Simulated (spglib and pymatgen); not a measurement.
An unreduced description of a crystal follows.

```cif
data_Ba2O6PrSb
_chemical_formula_sum 'Ba2 O6 Pr1 Sb1'
_space_group_name_H-M_alt 'P 1'
_space_group_IT_number 1
_cell_length_a 8.71233
_cell_length_b 6.16055
_cell_length_c 6.16055
_cell_angle_alpha 120.000
_cell_angle_beta 90.000
_cell_angle_gamma 45.000
loop_
_space_group_symop_operation_xyz
  'x, y, z'
loop_
_atom_site_label
_atom_site_type_symbol
_atom_site_fract_x
_atom_site_fract_y
_atom_site_fract_z
_atom_site_occupancy
Ba1 Ba 0.70160 0.57252 0.01789 1
Ba2 Ba 0.20160 0.57252 0.01789 1
O1 O 0.68305 0.57252 0.51789 1
O2 O 0.22015 0.03542 0.98079 1
O3 O 0.22015 0.03542 0.51789 1
O4 O 0.22015 0.57252 0.51789 1
O5 O 0.68305 0.10962 0.51789 1
O6 O 0.68305 0.10962 0.05499 1
Pr1 Pr 0.95160 0.57252 0.51789 1
Sb1 Sb 0.45160 0.57252 0.51789 1
```

### Question
Reduce this cell to its standard setting and name the space group.

### Answer
Cubic, point group m-3m, Pearson symbol cF40; the primitive cell holds 10 atoms. Sites, in one of the equivalent choices of origin:

Space group Fm-3m (No. 225); a = b = c = 8.7123 Å, α = β = γ = 90.00°

```csv
atom,site,symmetry,x,y,z
Ba,8c,-43m,0.2500,0.2500,0.2500
Pr,4b,m-3m,0.5000,0.5000,0.5000
Sb,4a,m-3m,0.0000,0.0000,0.0000
O,24e,4m.m,0.0000,0.0000,0.2315
```

Structure: Materials Project mp-10731, relaxed with DFT. By spglib and pymatgen, symprec 0.01 Å.
